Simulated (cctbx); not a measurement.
# A crystallographic session in cctbx: CdInRh

Library: cctbx 2025.11. The data are simulated by the first script.

## 1. Simulate the data

run.py:

```python
from cctbx import adptbx, crystal, miller, sgtbx, xray
from cctbx.array_family import flex
from iotbx.shelx import hklf
from scitbx import matrix
import scitbx.random

cs = crystal.symmetry(unit_cell=(6.788, 3.988, 7.74, 90, 90.13, 90), space_group_symbol='Hall: P -2y')  # Pm
atoms = [  # label, site, U (iso, or U11 U22 U33 U12 U13 U23 in A^2), occupancy
    ("In1", (0.3609, 0.5, 0.4439), (0.0120, 0.0117, 0.0112, 0.0000, -0.0026, 0.0000), 1),
    ("In2", (0.8527, 0.5, 0.0615), (0.0146, 0.0150, 0.0150, 0.0000, 0.0011, 0.0000), 1),
    ("In3", (0.6391, 0, 0.5642), (0.0116, 0.0127, 0.0127, 0.0000, -0.0003, 0.0000), 1),
    ("In4", (0.145, 0, 0.9276), (0.0123, 0.0132, 0.0119, 0.0000, -0.0001, 0.0000), 1),
    ("Cd1", (0.4673, 0.5, 0.821), (0.0099, 0.0114, 0.0098, 0.0000, -0.0017, 0.0000), 1),
    ("Cd2", (0.9722, 0.5, 0.6787), (0.0130, 0.0140, 0.0129, 0.0000, -0.0002, 0.0000), 1),
    ("Cd3", (0.5274, 0, 0.1793), (0.0123, 0.0142, 0.0142, 0.0000, -0.0005, 0.0000), 1),
    ("Cd4", (0.033, 0, 0.3267), (0.0140, 0.0148, 0.0181, 0.0000, -0.0014, 0.0000), 1),
    ("Rh1", (0.22, 0.5, 0.1285), (0.0148, 0.0126, 0.0126, 0.0000, -0.0004, 0.0000), 1),
    ("Rh2", (0.7233, 0.5, 0.3723), (0.0135, 0.0205, 0.0127, 0.0000, -0.0002, 0.0000), 1),
    ("Rh3", (0.771, 0, 0.8748), (0.0155, 0.0151, 0.0197, 0.0000, 0.0007, 0.0000), 1),
    ("Rh4", (0.2721, 0, 0.62), (0.0129, 0.0134, 0.0133, 0.0000, 0.0007, 0.0000), 1),
]
xs = xray.structure(crystal_symmetry=cs)
for label, site, u, occ in atoms:
    u = adptbx.u_cif_as_u_star(cs.unit_cell(), u) if isinstance(u, tuple) else u
    xs.add_scatterer(xray.scatterer(label, site=site, u=u, occupancy=occ))
xs.set_inelastic_form_factors(0.71073, "sasaki")
xs.show_summary()
p1 = xs.expand_to_p1()
ms = miller.build_set(p1, anomalous_flag=True, d_min=0.84)
flex.set_random_seed(469812)
scitbx.random.set_random_seed(469812)
ms = ms.select(flex.random_double(ms.size()) < 0.8)
i = ms.structure_factors_from_scatterers(p1, algorithm="direct").f_calc().as_intensity_array().data()
i = i * 20000 / flex.max(i)
sig = flex.sqrt(i + flex.pow2(0.03 * i) + 15 ** 2)
noise = scitbx.random.variate(scitbx.random.normal_distribution())(i.size())
data = ms.array(data=i + sig * noise, sigmas=sig).set_observation_type_xray_intensity()
with open("data.hkl", "w") as f:
    data.export_as_shelx_hklf(f)
print("reflections written:", data.size(), " <I/sigma> = %.1f" % flex.mean(data.data() / data.sigmas()))
for h, a, b in list(data.sort("data"))[:12]:
    print("%4d%4d%4d %9.1f %7.1f" % (h + (a, b)))
```

```console
$ python run.py
```

```text
Number of scatterers: 12
At special positions: 12
Unit cell: (6.788, 3.988, 7.74, 90, 90.13, 90)
Space group: P 1 m 1 (No. 6)
reflections written: 1185  <I/sigma> = 12.3
   0   2   0   20085.1   616.6
   0  -1   3    8881.3   260.4
   0  -1  -3    8215.0   260.4
   0   1   3    7878.0   260.4
   0   1  -3    7793.3   260.4
   2  -1  -1    6839.9   223.7
  -2   1  -1    6597.6   210.6
  -2  -1  -1    6358.4   210.6
   2   1   1    6288.8   210.6
   0  -4   0    6270.8   200.2
   2  -1   1    6269.8   210.6
   0   4   0    6269.4   200.2
```

It took 0.27 s on 1 thread of Arm Neoverse V2 (shared host), peak memory 0.07 GiB.

## 2. Symmetry

run.py:

```python
from cctbx import crystal, sgtbx, statistics
from cctbx.array_family import flex
from iotbx.shelx import hklf

p1 = crystal.symmetry(unit_cell=(6.788, 3.988, 7.74, 90, 90.13, 90), space_group_symbol="P 1")
raw = hklf.reader(file_name="data.hkl").as_miller_arrays(crystal_symmetry=p1, anomalous=True)[0]
print(raw.size(), "reflections to d = %.3f A" % raw.d_min())
isig = raw.data() / raw.sigmas()
print("centring   violations  <I/sigma> of those")
best = "P"
for c in "ABCIRF":
    a = raw.customized_copy(space_group_info=sgtbx.space_group_info("Hall: %s 1" % c)).sys_absent_flags().data()
    m = flex.mean(isig.select(a))
    print("%5s %10d of %5d %8.1f" % (c, (isig.select(a) > 4).count(True), a.count(True), m))
    if (isig.select(a) > 4).count(True) < 0.01 * a.count(True):
        best = c
raw = raw.select(~raw.customized_copy(space_group_info=sgtbx.space_group_info("Hall: %s 1" % best)).sys_absent_flags().data())
isig = raw.data() / raw.sigmas()
rows = []
for s in sgtbx.space_group_symbol_iterator():
    g = sgtbx.space_group(s)
    if g.conventional_centring_type_symbol() != best or not g.is_compatible_unit_cell(p1.unit_cell(), 1e-3, 0.02):
        continue
    rows.append((s, g))
print("Laue class    unique    Rint  (classes that these axes allow; Friedel mates merged)")
rint = {}
for s, g in rows:
    laue = g.build_derived_patterson_group()
    key = laue.type().hall_symbol()
    if key not in rint:
        m = raw.customized_copy(space_group_info=laue.info(), anomalous_flag=False).merge_equivalents()
        rint[key] = m.r_int()
        print("%-14s %6d %7.3f" % (laue.type().lookup_symbol(), m.array().size(), m.r_int()))
floor = min(rint.values())
good = [(s, g) for s, g in rows if rint[g.build_derived_patterson_group().type().hall_symbol()] < 2 * floor + 0.03]
top = max(g.build_derived_patterson_group().order_z() for s, g in good)
print("space group    extra absences  I>4sigma  <I/sigma>")
for s, g in good:
    laue = g.build_derived_patterson_group()
    if laue.order_z() != top:
        continue
    a = raw.customized_copy(space_group_info=g.info()).sys_absent_flags().data()
    a &= ~raw.customized_copy(space_group_info=laue.info()).sys_absent_flags().data()
    bad = (isig.select(a) > 4).count(True)
    if bad <= 0.03 * a.count(True):
        print("%-16s %8d %10d %9s  %s" % (s.universal_hermann_mauguin(), a.count(True), bad, "%.1f" % flex.mean(isig.select(a)) if a.count(True) else "-", "centric" if g.is_centric() else "acentric"))
laue = max(good, key=lambda t: t[1].build_derived_patterson_group().order_z())[1].build_derived_patterson_group()
f = raw.customized_copy(space_group_info=laue.info(), anomalous_flag=False).merge_equivalents().array().eliminate_sys_absent().f_sq_as_f()
f.set_observation_type_xray_amplitude()
bins = max(3, min(8, f.size() // 12))
f.setup_binner(n_bins=bins)
w = statistics.wilson_plot(f, {e: n / laue.order_z() for e, n in {'In': 4.0, 'Cd': 4.0, 'Rh': 4.0}.items()}, e_statistics=True)
print("Wilson B = %.2f A^2   <|E^2-1|> = %.3f (0.968 centric, 0.736 acentric)   E^2>4: %.1f %%" % (w.wilson_b, w.mean_e_sq_minus_1, w.percent_e_sq_gt_2))
print("shell (A)         n   <I/sigma>")
m = raw.customized_copy(space_group_info=laue.info(), anomalous_flag=False).merge_equivalents().array().eliminate_sys_absent()
for b in m.setup_binner(n_bins=bins).range_used():
    sel = m.binner().selection(b)
    print("%5.2f - %4.2f %6d %8.1f" % (min(m.binner().bin_d_range(b)[0] if m.binner().bin_d_range(b)[0] > 0 else 99, 99), m.binner().bin_d_range(b)[1], sel.count(True), flex.mean((m.data() / m.sigmas()).select(sel))))
```

```console
$ python run.py
```

```text
1185 reflections to d = 0.841 A
centring   violations  <I/sigma> of those
    A        410 of   592     11.6
    B        401 of   601     11.8
    C        413 of   589     12.3
    I        348 of   589     11.0
    R        549 of   795     12.4
    F        612 of   891     11.9
Laue class    unique    Rint  (classes that these axes allow; Friedel mates merged)
P -1              720   0.031
P 1 2/m 1         429   0.034
space group    extra absences  I>4sigma  <I/sigma>
P 1 2 1                 0          0         -  acentric
P 1 21 1                4          0       0.3  acentric
P 1 m 1                 0          0         -  acentric
P 1 2/m 1               0          0         -  centric
P 1 21/m 1              4          0       0.3  centric
Wilson B = 1.23 A^2   <|E^2-1|> = 0.866 (0.968 centric, 0.736 acentric)   E^2>4: 2.7 %
shell (A)         n   <I/sigma>
 7.74 - 1.68     64     18.4
 1.68 - 1.33     46     23.1
 1.33 - 1.16     55     22.0
 1.16 - 1.06     56     18.6
 1.06 - 0.98     46     18.8
 0.98 - 0.93     58     12.0
 0.93 - 0.88     49     23.4
 0.88 - 0.84     55     14.3
```

Time: 0.28 s.

## 3. Patterson map

run.py:

```python
from cctbx import crystal, maptbx
from iotbx.shelx import hklf

cs = crystal.symmetry(unit_cell=(6.788, 3.988, 7.74, 90, 90.13, 90), space_group_symbol='Hall: P -2y')  # Pm
raw = hklf.reader(file_name="data.hkl").as_miller_arrays(crystal_symmetry=cs, anomalous=True)[0]
merged = raw.eliminate_sys_absent().merge_equivalents()
fo2 = merged.array().set_observation_type_xray_intensity()
f = fo2.average_bijvoet_mates().f_sq_as_f()
pm = f.patterson_map(symmetry_flags=maptbx.use_space_group_symmetry, sharpening=False, resolution_factor=0.25)
peaks = pm.peak_search(parameters=maptbx.peak_search_parameters(min_distance_sym_equiv=0.4, max_clusters=14)).all()
top = peaks.heights()[0]
print("Patterson group", f.patterson_symmetry().space_group_info())
print("      u       v       w   height  length (A)")
for x, h in zip(peaks.sites(), peaks.heights()):
    y = [t - round(t) for t in x]
    print("%7.3f %7.3f %7.3f %8.1f %8.2f" % (x + (1000 * h / top, cs.unit_cell().length(y))))
```

```console
$ python run.py
```

```text
Patterson group P 1 2/m 1
      u       v       w   height  length (A)
  0.000   0.000   0.000   1000.0     0.00
  0.311   0.500   0.094    292.6     2.99
  0.311   0.500   0.903    277.5     3.00
  0.429   0.500   0.498    261.7     5.22
  0.180   0.500   0.226    247.9     2.92
  0.170   0.500   0.773    245.6     2.90
  0.119   0.000   0.353    214.0     2.85
  0.117   0.000   0.641    181.4     2.89
  0.416   0.000   0.764    178.4     3.36
  0.000   0.500   0.500    169.1     4.35
  0.504   0.000   0.371    163.6     4.43
  0.194   0.000   0.300    160.2     2.67
  0.220   0.000   0.695    157.7     2.79
  0.408   0.000   0.245    154.9     3.35
```

Time: 0.27 s.

## 4. Charge flipping

run.py:

```python
import itertools
from cctbx import crystal, maptbx
from cctbx.array_family import flex
from iotbx.shelx import hklf
from smtbx.ab_initio import charge_flipping as cf

cs = crystal.symmetry(unit_cell=(6.788, 3.988, 7.74, 90, 90.13, 90), space_group_symbol='Hall: P -2y')  # Pm
raw = hklf.reader(file_name="data.hkl").as_miller_arrays(crystal_symmetry=cs, anomalous=True)[0]
merged = raw.eliminate_sys_absent().merge_equivalents()
fo2 = merged.array().set_observation_type_xray_intensity()
f = fo2.average_bijvoet_mates().f_sq_as_f().resolution_filter(d_min=0.9)
p1 = f.expand_to_p1()
p1.setup_binner_counting_sorted(reflections_per_bin=max(40, p1.size() // 12))
work = p1.array(data=p1.data() / p1.amplitude_quasi_normalisations().data())
flex.set_random_seed(35480)
it = cf.weak_reflection_improved_iterator(delta=None, weak_reflection_fraction=0.2)
it.start(work, phases=flex.random_double(p1.size()) * 6.2832, f_000=0)
it.delta = 0.9 * it.rho_map.sigma()
print("cycle      R  skewness")
for n, st in enumerate(itertools.islice(it, 150)):
    if n % 12 == 0:
        print("%5d %6.3f %8.2f" % (n, st.r1_factor(), st.rho_map.skewness()))
rho = p1.phase_transfer(it.f_calc).fft_map().apply_volume_scaling()
polish = cf.low_density_elimination_iterator(constant_rho_c=rho.sigma())
polish.start(f_obs=p1, phases=it.f_calc, f_000=0)
for _ in range(8):
    next(polish)
print("origin shift          correlation  skewness")
maps = []
for fc, shift, cc in itertools.islice(cf.f_calc_symmetrisations(f, polish.f_calc, 0), 4):
    m = f.phase_transfer(fc).fft_map(symmetry_flags=maptbx.use_space_group_symmetry, resolution_factor=0.25).apply_sigma_scaling()
    maps.append((m.skewness(), cc, m))
    print("%6.3f %6.3f %6.3f %10.3f %9.2f" % (tuple(shift) + (cc, m.skewness())))
skew, cc, m = max((t for t in maps if t[1] > maps[0][1] - 0.04), key=lambda t: t[0])
print("taken: symmetry correlation %.3f, skewness %.2f" % (cc, skew))
peaks = m.peak_search(parameters=maptbx.peak_search_parameters(min_distance_sym_equiv=0.9, max_clusters=17)).all()
sps = cs.special_position_settings(min_distance_sym_equiv=0.5)
print("peak      x       y       z  mult  height/sigma")
for k, (x, h) in enumerate(zip(peaks.sites(), peaks.heights())):
    ss = sps.site_symmetry(x)
    print("Q%-3d %7.4f %7.4f %7.4f %4d %8.1f" % ((k + 1,) + tuple(t % 1 for t in ss.exact_site()) + (ss.multiplicity(), h)))
```

```console
$ python run.py
```

```text
cycle      R  skewness
    0  0.666     0.14
   12  0.448     1.34
   24  0.452     1.46
   36  0.472     1.78
   48  0.463     2.24
   60  0.459     2.77
   72  0.453     2.71
   84  0.454     2.81
   96  0.457     2.79
  108  0.480     2.59
  120  0.471     2.65
  132  0.481     2.71
  144  0.468     2.74
origin shift          correlation  skewness
 0.000  0.053  0.000      0.970      2.38
 0.000  0.553 -0.000      0.970      2.38
taken: symmetry correlation 0.970, skewness 2.38
peak      x       y       z  mult  height/sigma
Q1    0.5382  0.5000  0.8371    1      8.6
Q2    0.7330  0.0000  0.5945    1      8.6
Q3    0.2350  0.0000  0.9353    1      8.1
Q4    0.9192  0.5000  0.8295    1      7.1
Q5    0.1368  0.0000  0.3388    1      6.7
Q6    0.6507  0.0000  0.7053    1      6.2
Q7    0.8711  0.5000  0.2153    1      5.8
Q8    0.2858  0.5000  0.3392    1      5.5
Q9    0.5234  0.0000  0.1020    1      5.4
Q10   0.9654  0.0000  0.2836    1      5.2
Q11   0.0118  0.5000  0.6145    1      5.1
Q12   0.7813  0.5000  0.4619    1      4.9
Q13   0.4497  0.5000  0.4789    1      4.7
Q14   0.2319  0.5000  0.1354    1      4.0
Q15   0.0760  0.0000  0.6047    1      4.0
Q16   0.7033  0.0000  0.0067    1      3.9
Q17   0.5347  0.0000  0.2859    1      3.7
```

Time: 0.33 s.

## 5. Refinement (model from the peaks)

run.py:

```python
import math
from cctbx import adptbx, crystal, maptbx, sgtbx, xray
from cctbx.array_family import flex
from cctbx.xray import observations
from iotbx.shelx import hklf
from scitbx.lstbx import normal_eqns_solving
from smtbx import absolute_structure, utils
from smtbx.refinement import constraints, least_squares

cs = crystal.symmetry(unit_cell=(6.788, 3.988, 7.74, 90, 90.13, 90), space_group_symbol='Hall: P -2y')  # Pm
atoms = [  # label, site, U (iso, or U11 U22 U33 U12 U13 U23 in A^2), occupancy
    ("In1", (0.5382, 0.5, 0.8371), 0.0200, 1),
    ("In2", (0.733, 0, 0.5945), 0.0200, 1),
    ("In3", (0.235, 0, 0.9353), 0.0200, 1),
    ("In4", (0.9192, 0.5, 0.8295), 0.0200, 1),
    ("Cd1", (0.1368, 0, 0.3388), 0.0200, 1),
    ("Cd2", (0.8711, 0.5, 0.2153), 0.0200, 1),
    ("Cd3", (0.2858, 0.5, 0.3392), 0.0200, 1),
    ("Cd4", (0.5234, 0, 0.102), 0.0200, 1),
    ("Rh1", (0.9654, 0, 0.2836), 0.0200, 1),
    ("Rh2", (0.0118, 0.5, 0.6145), 0.0200, 1),
    ("Rh3", (0.7813, 0.5, 0.4619), 0.0200, 1),
]
xs = xray.structure(crystal_symmetry=cs)
for label, site, u, occ in atoms:
    u = adptbx.u_cif_as_u_star(cs.unit_cell(), u) if isinstance(u, tuple) else u
    xs.add_scatterer(xray.scatterer(label, site=site, u=u, occupancy=occ))
xs.set_inelastic_form_factors(0.71073, "sasaki")
raw = hklf.reader(file_name="data.hkl").as_miller_arrays(crystal_symmetry=cs, anomalous=True)[0]
merged = raw.eliminate_sys_absent().merge_equivalents()
fo2 = merged.array().set_observation_type_xray_intensity()
print("Rint %.3f, %d unique reflections to %.2f A" % (merged.r_int(), fo2.size(), fo2.d_min()))
for sc in xs.scatterers():
    sc.flags.set_grad_site(True)
    sc.flags.set_grad_u_aniso(sc.flags.use_u_aniso())
    sc.flags.set_grad_u_iso(sc.flags.use_u_iso())
obs = fo2.as_xray_observations()
extra = {}
rep = constraints.reparametrisation(xs, [], utils.connectivity_table(xs), **extra)
ls = least_squares.crystallographic_ls(obs, rep, weighting_scheme=least_squares.mainstream_shelx_weighting(a=0, b=0))
print("cycle     R1     wR2    GooF  max shift (A)")
for cycle in range(6):
    ls.build_up()
    r1, wr2, goof = ls.r1_factor(cutoff_factor=2)[0], ls.wR2(), ls.goof()
    old = xs.sites_cart()
    normal_eqns_solving.levenberg_marquardt_iterations(ls, n_max_iterations=3, tau=0.0001, step_threshold=1e-7)
    big = flex.max((xs.sites_cart() - old).norms())
    print("%4d %7.4f %7.4f %7.3f %9.5f" % (cycle + 1, r1, wr2, goof, big))
    ls.build_up(objective_only=True)
    if abs(ls.wR2() - wr2) < 5e-5 and big < 5e-4:
        break
ls.build_up()
print("final R1 %.4f wR2 %.4f GooF %.3f  parameters %d  data/parameter %.1f" % (ls.r1_factor(cutoff_factor=2)[0], ls.wR2(), ls.goof(), ls.n_parameters, fo2.size() / ls.n_parameters))
cov = ls.covariance_matrix_and_annotations()
su = dict(zip(cov.annotations, (math.sqrt(max(v, 0)) for v in cov.matrix.matrix_packed_u_diagonal())))
a2 = cs.unit_cell().reciprocal_parameters()[0] ** -2
print("atom        x        y        z      Ueq    occ   su(xyz)  su(Uiso or U11)")
for sc in xs.scatterers():
    s = max(su.get(sc.label + k, 0) for k in (".x", ".y", ".z"))
    npd = "" if sc.is_positive_definite_u(cs.unit_cell()) else "  NPD"
    print("%-5s %8.5f %8.5f %8.5f %8.4f %6.3f %8.5f %7.4f%s" % ((sc.label,) + sc.site + (sc.u_iso_or_equiv(cs.unit_cell()), sc.occupancy, s, su.get(sc.label + ".uiso", su.get(sc.label + ".u11", 0) * a2), npd)))
fo = fo2.f_sq_as_f()
fc = fo.structure_factors_from_scatterers(xs, algorithm="direct").f_calc()
diff = fo.f_obs_minus_f_calc(1 / math.sqrt(ls.scale_factor()), fc).average_bijvoet_mates()
m = diff.fft_map(symmetry_flags=maptbx.use_space_group_symmetry, resolution_factor=0.25).apply_volume_scaling()
print("difference map: max %.2f min %.2f rms %.2f" % (m.statistics().max(), m.statistics().min(), m.statistics().sigma()))
peaks = m.peak_search(parameters=maptbx.peak_search_parameters(min_distance_sym_equiv=0.6, max_clusters=6)).all()
near = xs.closest_distances(peaks.sites(), distance_cutoff=4)
sps = cs.special_position_settings(min_distance_sym_equiv=0.5)
for k, (x, h) in enumerate(zip(peaks.sites(), peaks.heights())):
    ss = sps.site_symmetry(x)
    print("Q%-3d %7.4f %7.4f %7.4f %4d %7.2f  %.2f A from %s" % ((k + 1,) + tuple(t % 1 for t in ss.exact_site()) + (ss.multiplicity(), h, near.smallest_distances[k], xs.scatterers()[near.i_seqs[k]].label)))
```

```console
$ python run.py
```

```text
Rint 0.030, 782 unique reflections to 0.84 A
cycle     R1     wR2    GooF  max shift (A)
   1  0.6297  0.8989  16.814   0.05316
   2  0.6093  0.8855  16.563   0.04609
   3  0.5906  0.8729  16.328   0.04225
   4  0.5728  0.8612  16.108   0.04501
   5  0.5570  0.8503  15.905   0.03401
   6  0.5474  0.8436  15.780   0.01384
final R1 0.5438 wR2 0.8413 GooF 15.736  parameters 33  data/parameter 23.7
atom        x        y        z      Ueq    occ   su(xyz)  su(Uiso or U11)
In1    0.53868  0.50000  0.83565   0.0001  1.000  0.00705  0.0092
In2    0.73571  0.00000  0.58306   0.0001  1.000  0.00662  0.0094
In3    0.23178  0.00000  0.94165   0.0081  1.000  0.00760  0.0117
In4    0.90861  0.50000  0.81660   0.0166  1.000  0.00839  0.0136
Cd1    0.13623  0.00000  0.35248   0.0001  1.000  0.00704  0.0092
Cd2    0.88163  0.50000  0.23031   0.0169  1.000  0.00942  0.0137
Cd3    0.28640  0.50000  0.33255   0.0179  1.000  0.00834  0.0147
Cd4    0.49934  0.00000  0.11773   0.0069  1.000  0.00716  0.0118
Rh1    0.97288  0.00000  0.28848   0.0223  1.000  0.01056  0.0175
Rh2    0.02066  0.50000  0.59014   0.0029  1.000  0.00764  0.0114
Rh3    0.79291  0.50000  0.46148   0.0105  1.000  0.00845  0.0135
difference map: max 124.43 min -73.91 rms 16.20
Q1    0.5446  0.5000  0.8601    1  132.00  0.19 A from In1
Q2    0.1454  0.0000  0.3450    1  122.61  0.08 A from Cd1
Q3    0.7372  0.0000  0.5797    1  121.39  0.03 A from In2
Q4    0.2388  0.0000  0.9549    1  110.35  0.11 A from In3
Q5    0.4782  0.0000  0.1209    1  108.15  0.15 A from Cd4
Q6    0.0299  0.5000  0.5849    1   94.89  0.07 A from Rh2
```

Time: 0.6 s.

Figures of merit this high mean that the model is still wrong or incomplete.

[Logs are printed without paths, hosts, clocks, repeated set-up lines and the standing remarks that a program may print on its own settings, such as how far it seeks lower states.]
